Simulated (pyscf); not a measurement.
`[NH2][SiH]([NH2])[SH]` + `[H][H]` -> `[NH2][SiH2][NH2]` + `[SH2]`, a four-centre exchange (singlet surface; S–Si, H–H broken, H–Si, H–S formed). Single points on ωB97X-D3(BJ)/def2-SVP structures (PySCF, gas phase). Energies in kJ/mol from the separated reactants.

Small-basis levels: PySCF, no dispersion term, spherical d functions. 

In single points B3LYP/6-31G* puts the saddle at 232.6 kJ/mol and the reaction energy at +51.0 kJ/mol. Should these be trusted to within a few kcal/mol? Compare with ωB97M-D3(BJ)/def2-TZVP.

ωB97M-D3(BJ)/def2-TZVP gives ΔE‡ = 209.7 kJ/mol and ΔE = +52.9 kJ/mol. B3LYP/6-31G* lies 23.0 kJ/mol over it in the barrier and 2.0 kJ/mol under it in the reaction energy, so on this step it does not hold to within 12.6 kJ/mol. ωB97M-D3(BJ)/def2-TZVP has limits of its own. This is the saddle that the search found; another between the same sides may lie lower.
